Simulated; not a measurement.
Molecule: Au3 (charge 0, doublet). The spin state was set by rule; other spins were not relaxed. 
Geometry from a B3LYP-D3(BJ)/def2-TZVP optimisation:
```xyz
3

Au     0.1339     0.0047    -1.6826
Au     1.2466     0.0010     0.7114
Au    -1.3805    -0.0058     0.9712
```
Charge 0, spin multiplicity 2.

Total electronic energies in hartree. Valence correlation only, unless marked. Open shells are spin-unrestricted. No spin-orbit coupling. The frozen core is the preceding noble-gas configuration, with the filled d and f shells of earlier blocks. In def2 rows, elements after Kr have scalar-relativistic effective core potentials. CBS(X,Y): correlation extrapolated as X^-3; Hartree-Fock from the larger set. The bracket is a focal-point correction in the basis named.

| level | program | energy (Eh) |
|---|---|---|
| HF/def2-QZVPP | unnamed code | -404.40617 |
| HF/def2-QZVPPD | unnamed code | -404.40617 |
| RI-HF/def2-QZVPP | unnamed code | -404.40610 |
| PBE-D4/def2-TZVPD | unnamed code + dftd4 | -407.36824 |
| BLYP-D3(BJ)/def2-TZVPD | unnamed code + dftd3 | -407.20761 |
| r2SCAN-D4/def2-TZVPD | unnamed code + dftd4 | -407.40864 |
| B3LYP-D3(BJ)/def2-TZVPD | unnamed code + dftd3 | -407.39367 |
| PBE0-D3(BJ)/def2-TZVPD | unnamed code + dftd3 | -407.22082 |
| PBE0/def2-TZVP | unnamed code | -407.21322 |
| PBE0/def2-TZVPD | unnamed code | -407.21636 |
| HSE06-D4/def2-TZVPD | unnamed code + dftd4 | -407.21983 |
| wB97M-V/def2-TZVPD | unnamed code | -406.96077 |
| wB97X/def2-TZVPD | unnamed code | -407.29598 |
| RI-MP2/def2-TZVPPD | unnamed code | -405.60996 |
| RI-MP2/CBS(def2-TZVPPD,def2-QZVPPD)+[CCSD(T)-MP2]/def2-SVPD | unnamed code | -405.7014 |

Totals of different functionals don't rank their quality; only differences between species are comparable.
